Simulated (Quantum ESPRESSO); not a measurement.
Field gradients of Rb₂LiAlF₆ from a PBE PAW density (pw.x of a modified build of Quantum ESPRESSO, JTH datasets) with the all-electron reconstruction of Petrilli and co-workers. The input of pw.x:

```
&CONTROL
  calculation = 'scf'
  prefix = 'x'
  pseudo_dir = './pseudo'
  outdir = './out'
  tprnfor = .true.
/
&SYSTEM
  ibrav = 0
  nat = 10
  ntyp = 4
  ecutwfc = 45
  ecutrho = 180
  occupations = 'fixed'
  nbnd = 37
/
&ELECTRONS
  conv_thr = 1e-11
/
ATOMIC_SPECIES
Rb 85.468 Rb.GGA_PBE-JTH.UPF
Li 6.940 Li.GGA_PBE-JTH.UPF
Al 26.982 Al.GGA_PBE-JTH.UPF
F 18.998 F.GGA_PBE-JTH.UPF
CELL_PARAMETERS angstrom
   -0.000000000000     4.134514725000     4.072805550000
    4.134514725000    -0.000000000000     4.072805550000
    4.134514725000     4.134514725000     0.000000000000
ATOMIC_POSITIONS crystal
Rb     0.750000000000     0.750000000000     0.750000000000
Rb     0.250000000000     0.250000000000     0.250000000000
Li     0.500000000000     0.500000000000     0.500000000000
Al     0.000000000000    -0.000000000000    -0.000000000000
F      0.775581581700     0.224418418300     0.224418418300
F      0.224418418300     0.775581581700     0.775581581700
F      0.224418418300     0.775581581700     0.224418418300
F      0.775581581700     0.224418418300     0.775581581700
F      0.228511521300     0.228511521300     0.771488478700
F      0.771488478700     0.771488478700     0.228511521300
K_POINTS automatic
5 5 5 0 0 0
```
The cell was made here from a computed Materials Project entry: strained by -1 % along the cube axis and by +0.5 % across it, atoms relaxed (PBE without dispersion, pw.x of Quantum ESPRESSO, symmetry kept). The parent is Rb2LiAlF6 in Fm-3m; whether this form has been observed was not checked. Stability against distortions was not tested.

Vzz is the sum of three terms, each taken along its main axis: the smooth valence density, the ions (nucleus and frozen core) with the augmentation charges of all other spheres, and the all-electron minus smooth density in the atom's own sphere. The split hangs on the datasets.  Cores are frozen. Against all-electron runs on small test molecules, this scheme's |Vzz| missed by −6 to +4 % (−29 % in KF) on F.

```json
[
 {"site": "F1 (atoms 5, 6, 7, 8)", "smooth valence density": "0.030", "ions and other spheres": "0.110", "own sphere": "?", "Vzz (a.u.)": "?"},
 {"site": "F2 (atoms 9, 10)", "smooth valence density": "0.025", "ions and other spheres": "0.116", "own sphere": "?", "Vzz (a.u.)": "?"}
]
```

**Question.** Fill in the missing entries.

**Answer.** 
- F1 (atoms 5, 6, 7, 8), own sphere: 0.679
- F1 (atoms 5, 6, 7, 8), Vzz (a.u.): 0.820
- F2 (atoms 9, 10), own sphere: 0.687
- F2 (atoms 9, 10), Vzz (a.u.): 0.828
